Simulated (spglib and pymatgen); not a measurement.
**YNiGe in Pnma**

Space group Pnma (No. 62); a = 6.9218 Å, b = 4.2057 Å, c = 7.2528 Å, α = β = γ = 90.00°

| atom | site | symmetry | x | y | z |
|---|---|---|---|---|---|
| Y | 4c | .m. | 0.0076 | 0.2500 | 0.2928 |
| Ni | 4c | .m. | 0.1914 | 0.7500 | 0.0807 |
| Ge | 4c | .m. | 0.1976 | 0.2500 | 0.9114 |

Question: Generate every atomic position in the conventional cell.

Answer: 12 atoms, in fractional coordinates:

```json
[
 {"atom": "Y", "x": "0.0076", "y": "0.2500", "z": "0.2928"},
 {"atom": "Y", "x": "0.4924", "y": "0.7500", "z": "0.7928"},
 {"atom": "Y", "x": "0.5076", "y": "0.2500", "z": "0.2072"},
 {"atom": "Y", "x": "0.9924", "y": "0.7500", "z": "0.7072"},
 {"atom": "Ni", "x": "0.1914", "y": "0.7500", "z": "0.0807"},
 {"atom": "Ni", "x": "0.3086", "y": "0.2500", "z": "0.5807"},
 {"atom": "Ni", "x": "0.6914", "y": "0.7500", "z": "0.4193"},
 {"atom": "Ni", "x": "0.8086", "y": "0.2500", "z": "0.9193"},
 {"atom": "Ge", "x": "0.1976", "y": "0.2500", "z": "0.9114"},
 {"atom": "Ge", "x": "0.3024", "y": "0.7500", "z": "0.4114"},
 {"atom": "Ge", "x": "0.6976", "y": "0.2500", "z": "0.5886"},
 {"atom": "Ge", "x": "0.8024", "y": "0.7500", "z": "0.0886"}
]
```

Structure: Materials Project mp-1103655, relaxed with DFT. Analysis: spglib and pymatgen, 0.01 Å.
